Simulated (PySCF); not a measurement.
Gas-phase reaction: 3 MoO2(OH)2 + O3 → 3 MoO3 + 3 H2O2

Computed with PySCF and rigid-rotor harmonic-oscillator thermochemistry at 1 bar. † marks an energy on the PBE0/def2-TZVP geometry and frequencies; other levels use their own. MP2 freezes the core. All species are closed-shell singlets. B3LYP is the form with VWN-RPA correlation. Mo: scalar-relativistic def2 core potential, no spin-orbit coupling. MP2 isn't extrapolated to the basis-set limit. Strong static correlation: O3, MoO3.

MP2/def2-TZVPP† gives ΔH°(298 K) = 982 kJ.

Question: What do B3LYP/def2-TZVP†, ωB97X-V/def2-TZVP†, PBE0/def2-TZVP give?

Answer: B3LYP/def2-TZVP†: 1015 kJ; ωB97X-V/def2-TZVP†: 1058 kJ; PBE0/def2-TZVP: 1035 kJ. For scale, ΔH°(298 K) is 982 kJ at this level, 1051 kJ at ωB97M-V/def2-TZVP†, and runs from 982 to 1147 kJ over the 18 levels computed.
